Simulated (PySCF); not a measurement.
A structure optimised at PBE0-D3(BJ)/def2-SVP, used in a PySCF frequency run:

```
Ge
H 1 1.5376
H 1 1.5376 2 111.63
Se 1 2.3542 2 111.98 3 116.69
H 4 1.4710 1 92.62 2 61.19
Se 1 2.3542 2 104.43 3 -121.18
H 6 1.4710 1 92.62 2 -177.86
```

**Question.** Write its SMILES, formula and point group.

**Answer.** [SeH][GeH2][SeH], GeH4Se2, C2

**Question.** What are its rotational constants (standard atomic weights)?

**Answer.** 5.0592, 0.81900, 0.71733 GHz
